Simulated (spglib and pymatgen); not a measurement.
# RbY$_{2}$Cl$_{7}$: a form to analyse

Space group Pnma (No. 62); a = 13.091 Å, b = 6.958 Å, c = 12.641 Å, α = β = γ = 90.00°

```
atom  site  symmetry       x       y       z
----  ----  --------  ------  ------  ------
Rb      4c       .m.  0.0399  0.2500  0.8042
Y       4c       .m.  0.2378  0.2500  0.4599
Y       4c       .m.  0.2483  0.2500  0.1571
Cl      8d         1  0.1743  0.0072  0.3069
Cl      8d         1  0.1211  0.0105  0.5785
Cl      8d         1  0.1296  0.0099  0.0392
Cl      4c       .m.  0.3942  0.2500  0.3112
```

Q: Treat the ions as point charges Rb +1, Y +3, Cl -1: what are the Madelung potentials and the lattice sum per formula unit?

A: Ewald energy -101.45 eV per RbY2Cl7 (-9788 kJ/mol). Potentials: Rb (4c) -9.01 V, Y (4c at 0.238, 0.250, 0.460) -21.31 V, Y (4c at 0.248, 0.250, 0.157) -21.25 V, Cl (8d at 0.174, 0.007, 0.307) 9.72 V, Cl (8d at 0.121, 0.011, 0.578) 9.33 V, Cl (8d at 0.130, 0.010, 0.039) 9.49 V, Cl (4c) 9.11 V (zero of potential: the cell average). This is the point-charge term alone, without repulsion, polarisation or covalency.

Structure: Materials Project mp-1209182, relaxed with DFT. (spglib and pymatgen; tolerance 0.01 Å.)
